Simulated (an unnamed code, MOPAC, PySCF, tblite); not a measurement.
Breaking a bond: PH, triplet.

GFN2-xTB, 300 K electronic temperature (tblite); FCI = full CI/cc-pVDZ, frozen core (unnamed code); UHF/cc-pVDZ (unnamed code); UMP2 = MP2 on UHF/cc-pVDZ, frozen core (unnamed code); UCCSD = unnamed code with CCSD on UHF/cc-pVDZ, frozen core; UCCSD(T) = CCSD(T) on UHF/cc-pVDZ, frozen core run with the unnamed code; CASSCF(6,5)/cc-pVDZ (unnamed code); MRCISD+Q = FIC MRCISD+Q on CASSCF(6,5)/cc-pVDZ, frozen core (unnamed code); NEVPT2 = SC NEVPT2 on CASSCF(6,5)/cc-pVDZ, frozen core (unnamed code); NEVPT4(SD) = unnamed code with FIC NEVPT4(SD) on CASSCF(6,5)/cc-pVDZ, frozen core; UCCSDT = CCSDT on UHF/cc-pVDZ, frozen core in the unnamed code; UCCSDT(Q) = unnamed code with CCSDT(Q) on UHF/cc-pVDZ, frozen core; UKS-PBE = unnamed code with unrestricted PBE/cc-pVDZ; UKS-B3LYP = unrestricted B3LYP/cc-pVDZ run with the unnamed code; PM3, unrestricted, heats of formation (MOPAC); AM1, unrestricted, heats of formation (MOPAC); UKS-B3LYP/6-31G* = unrestricted B3LYP/6-31G*, spherical d (PySCF); UHF/STO-3G = unrestricted Hartree-Fock/STO-3G run with PySCF; UHF/3-21G = PySCF with unrestricted Hartree-Fock/3-21G; UKS-B3LYP/6-311+G** = PySCF 2.14.0 with unrestricted B3LYP/6-311+G**, spherical d.

Minimum and curvature come from a quartic fit to the scan points round the minimum, the wavenumber from the most abundant isotopes. The energy at the longest distance isn't given for restricted levels, nor where a curve turns over.

| method | R at the minimum / Å | force constant / mdyn Å⁻¹ | E(5.60 Å) − E(min) / mEh | harmonic wavenumber / cm⁻¹ |
|---|---|---|---|---|
| GFN2-xTB | 1.399 | 2.96 | 150.7 | 2270 |
| FCI | 1.445 | 3.12 | 102.7 | 2330 |
| UHF | 1.425 | 3.55 | 77.8 | 2490 |
| UMP2 | 1.434 | 3.36 | 96.3 | 2420 |
| UCCSD | 1.442 | 3.18 | 101.4 | 2350 |
| UCCSD(T) | 1.444 | 3.14 | 102.4 | 2340 |
| CASSCF(6,5) | 1.451 | 2.89 | 92.2 | 2240 |
| MRCISD+Q | 1.445 | 3.14 | 101.5 | 2340 |
| NEVPT2 | 1.448 | 3.07 | 98.8 | 2310 |
| NEVPT4(SD) | 1.446 | 3.13 | 100.8 | 2330 |
| UCCSDT | 1.445 | 3.12 | 102.6 | 2330 |
| UCCSDT(Q) | 1.445 | 3.12 | 102.6 | 2330 |
| UKS-PBE | 1.457 | 2.97 | 116.3 | 2270 |
| UKS-B3LYP | 1.446 | 3.09 | 119.0 | 2320 |
| PM3 | 1.338 | 1.47 | 138.1 | 1600 |
| AM1 | 1.353 | 3.50 | — | 2470 |
| UKS-B3LYP/6-31G* | 1.436 | 3.17 | 118.9 | 2350 |
| UHF/STO-3G | 1.397 | 4.94 | 106.1 | 2930 |
| UHF/3-21G | 1.440 | 2.96 | 56.6 | 2270 |
| UKS-B3LYP/6-311+G** | 1.433 | 3.14 | 120.5 | 2340 |

Dashes: no converged value, or the column stops at the first point that the program doubted or that broke a chosen test of continuity, which isn't proof of a fault.

The unrestricted determinant behind UHF, UMP2, UCCSD, UCCSD(T), UCCSDT, UCCSDT(Q), UHF/3-21G is spin-contaminated at 1.91 to 5.60 Å (<S²> up to 3.0, against 2.00 for a pure triplet). The unrestricted determinant behind UKS-PBE, UKS-B3LYP, UKS-B3LYP/6-31G*, UKS-B3LYP/6-311+G** is spin-contaminated at 2.37 to 5.60 Å (<S²> up to 3.0, against 2.00 for a pure triplet). The unrestricted determinant behind UHF/STO-3G is spin-contaminated at 1.75 to 5.60 Å (<S²> up to 3.0, against 2.00 for a pure triplet).
